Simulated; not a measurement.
**Unnamed-code run on Sr₃Mg (P1, 4 atoms in the cell): self-consistent single point**

Level of theory: LDA (PW92), PAW files made with PBE (plane waves; the unnamed code).

The input file:

Input for a build of the unnamed code from before 0.2:
```yaml
# Sr3Mg
crystal:
  lattice:
    - [4.20784000, 0.00000000, 0.00000000]
    - [-2.10392000, 3.64409600, 0.00000000]
    - [0.00000000, 0.00000000, 12.37335000]
  atoms:
    - { symbol: Sr, position: [0.67082200, 0.33959300, -0.00101500] }
    - { symbol: Sr, position: [0.00386100, 0.00768000, 0.28194100] }
    - { symbol: Sr, position: [-0.01792000, -0.00665300, 0.71369700] }
    - { symbol: Mg, position: [0.67657200, 0.32604700, 0.50537700] }
kpoints:
  mp_grid:
    grid: [5, 5, 2]
hamiltonian:
  xc: lda
  pseudopotentials:
    paw: { folder: ./paw }
    kind: paw
scf:
  occupations:
    method: fermi_dirac
    width: 0.136 eV
output:
  forces: true
  eigenvalues: true
  stress: true
```

Output, abridged:

```
WARN basis.ecutwfc = 420 eV, the default
WARN dft: RAYON_NUM_THREADS=1 ignored (pool sized by the plan → 1); use --threads N
scf.n_bands auto-derived: 25 (N_el = 40.0; filled up to band 20; 24 by the electrons, moments and atoms)
Pseudopotentials: kind: paw
Pseudopotential: Sr, paw, valence charge 10
Pseudopotential: Mg, paw, valence charge 10
Crystal: 4 atoms, lattice volume = 189.730 Å³
Basis set: ecut = 420 eV, 3647 PW (Γ)
Bands: 25, of which v1, the nominal top of the filled ones, is band 20 counted from 1 (19 counted from 0)
Symmetry: 1 space group operations
Space group: P1 (ITA 1), of the structure as read, at distance tolerance 5.7e-5 Å
k-points: 26 of 50 (time reversal used)
PAW frozen core: Sr, regenerated for the run's functional, and the local potential with it
PAW frozen core: Mg, regenerated for the run's functional, and the local potential with it
Initial density: superposition of atomic densities (chi_scale 0.1, normalization cell, long waves kept (reshape's long-wave potential 0.37 eV rms))
Initial wavefunctions: pseudopotential atomic-orbital guess
Eigensolver: davidson
Functional: x = slater, c = lda
SCF iter   1: F=—  HF=-12235.505751 eV  |F-HF|=—  |Δ(HF+E_count)|=         —  Δρ=1.82e-2  dr2=1.32e1  ethr=3.10e-3  ⟨swp⟩=9.5  Hψ=3701  notcnv=0
all-band conjugate gradients solve this SCF's bands
preconditioner: auto → Kerker (q_TF=auto, 2.105 Å⁻¹)
SCF iter   2: F=—  HF=-12234.819205 eV  |F-HF|=—  |Δ(HF+E_count)|=   6.87e-1  Δρ=1.01e-2  dr2=4.38e0  ethr=3.10e-3  ⟨swp⟩=11.4  Hψ=6201  notcnv=0
automatic band count: the SCF goes on with 30 bands, as 25 were too few: the levels above may hold too much charge
SCF iter   3: F=—  HF=-12234.426000 eV  |F-HF|=—  |Δ(HF+E_count)|=   3.93e-1  Δρ=2.64e-3  dr2=1.38e-1  ethr=3.10e-3  ⟨swp⟩=3.1  Hψ=1288  notcnv=0
SCF iter   4: F=—  HF=-12234.411739 eV  |F-HF|=—  |Δ(HF+E_count)|=   1.43e-2  Δρ=8.69e-4  dr2=5.36e-3  ethr=3.46e-4  ⟨swp⟩=2.2  Hψ=993  notcnv=0
SCF iter   5: F=—  HF=-12234.411314 eV  |F-HF|=—  |Δ(HF+E_count)|=   4.25e-4  Δρ=2.47e-4  dr2=3.05e-4  ethr=1.34e-5  ⟨swp⟩=2.0  Hψ=1095  notcnv=0
SCF iter   6: F=—  HF=-12234.411253 eV  |F-HF|=—  |Δ(HF+E_count)|=   6.09e-5  Δρ=6.22e-5  dr2=4.37e-5  ethr=7.61e-7  ⟨swp⟩=2.1  Hψ=1218  notcnv=0
SCF iter   7: F=—  HF=-12234.410998 eV  |F-HF|=—  |Δ(HF+E_count)|=   2.55e-4  Δρ=2.31e-5  dr2=2.04e-6  ethr=1.09e-7  ⟨swp⟩=1.2  Hψ=787  notcnv=0
SCF iter   8: F=—  HF=-12234.410998 eV  |F-HF|=—  |Δ(HF+E_count)|=   2.29e-7  Δρ=4.93e-6  dr2=1.53e-7  ethr=5.11e-9  ⟨swp⟩=2.2  Hψ=1401  notcnv=0
SCF iter   9: F=-12234.410998 eV  HF=-12234.410998 eV  |F-HF|=5.75e-10  |Δ(HF+E_count)|=   1.89e-8  Δρ=1.26e-6  dr2=5.62e-9  ethr=2.50e-10  ⟨swp⟩=11.7  Hψ=3668  notcnv=0
SCF 1 converged in 9 iterations: F = -12234.410998 eV  dr2 = 5.62e-9
SCF converged after 9 iterations
Free energy (F): -12234.410998 eV
Harris-Foulkes:  -12234.410998 eV  (|F-HF|=5.75e-10)
Internal energy: -12234.152004 eV  (E = F + TS)
E sigma→0 (E₀):  -12234.281501 eV
Entropy (-TS):   -0.258994 eV (-64.748 meV/atom)
Fermi energy:    4.765152 eV
--- Per-component energies (eV) ---
  E_band       = -778.640849
  E_kinetic    = 757.289753
  E_local      = -4374.186797  (includes V_loc(G=0)·N_el)
  E_nonlocal   = 911.102342
  E_hartree    = 1299.192618
  E_xc         = -538.880956
  E_vxc        = -490.251337  (∫ρ·V_xc dr)
  E_paw        = -8059.189928  (= ΣΔE_a)
  E_vpaw       = -180.978622  (= ΣTr[D̂ρ^β])
  E_aug_tail   = -0.000191  (compensation charges beyond the density's cutoff)
  E_ewald      = -2230.511731
  E_core_change = 1.032884  (= ΣΔE_core)
  E_smearing   = -0.258994  (= −TS)
  E_closure    = -0.000000  (closes the sum)
  Σ components = -12234.410998   (vs F -12234.410998, Δ=0.00e0)
--- Forces (eV/Å), atoms counted from 1 ---
  atom   1  Sr    -0.00916345    -0.00612152    -0.00609470
  atom   2  Sr     0.02454595    -0.02176829     0.03164467
  atom   3  Sr     0.07422639    -0.00096091     0.16078863
  atom   4  Mg    -0.08960785     0.02885011    -0.18634218
  max |Σ_I F_I| component: 3.58e-6 eV/Å
--- Stress (GPa, compression-positive) ---
       -1.331756      -0.138028       0.058537
       -0.138028      -1.361491       0.006288
        0.058537       0.006288      -1.126389
  P = ⅓ Tr σ = -1.2732 GPa (-12.732 kbar)
  The stress holds the Pulay correction. Without it, at fixed plane waves, as pw.x and ABINIT print it: P = -1.2755 GPa
--- Band table (eV; the first three rows and the last of 26) ---
  k-point 0: bands = ["-70.8736", "-38.3098", "-38.3068", "-38.2911", "-31.6310", "-31.5541", "-31.4909", "-13.6912", "-13.5713", "-13.5526", "-13.5516", "-13.5106", "-13.4776", "-13.4760", "-13.4181", "-13.4164", "0.4504", "1.8930", "2.0528", [...]
  k-point 1: bands = ["-70.8736", "-38.3098", "-38.3068", "-38.2911", "-31.6310", "-31.5541", "-31.4909", "-13.6927", "-13.5661", "-13.5526", "-13.5515", "-13.5143", "-13.4776", "-13.4760", "-13.4181", "-13.4164", "0.5217", "1.3828", "2.9709", [...]
  k-point 2: bands = ["-70.8736", "-38.3099", "-38.3070", "-38.2911", "-31.6269", "-31.5502", "-31.4869", "-13.6750", "-13.6233", "-13.5671", "-13.5571", "-13.5395", "-13.5090", "-13.4905", "-13.4782", "-13.4321", "0.9371", "2.3803", "2.6065", [...]
  k-point 25: bands = ["-70.8736", "-38.3101", "-38.3071", "-38.2910", "-31.6216", "-31.5450", "-31.4816", "-13.6849", "-13.6587", "-13.6111", "-13.5920", "-13.5534", "-13.5381", "-13.5269", "-13.5047", "-13.4678", "1.8444", "2.9720", "4.2066", [...]
```

The run converged in 9 iterations.

The starting cell comes from a database of computed structures (which also holds hypothetical and non-ambient phases and stackings), without a prior relaxation at this level. Its atoms were displaced at random from the sites of space group no. 187. The unnamed code's pressure includes its estimate of the finite-basis (Pulay) stress.
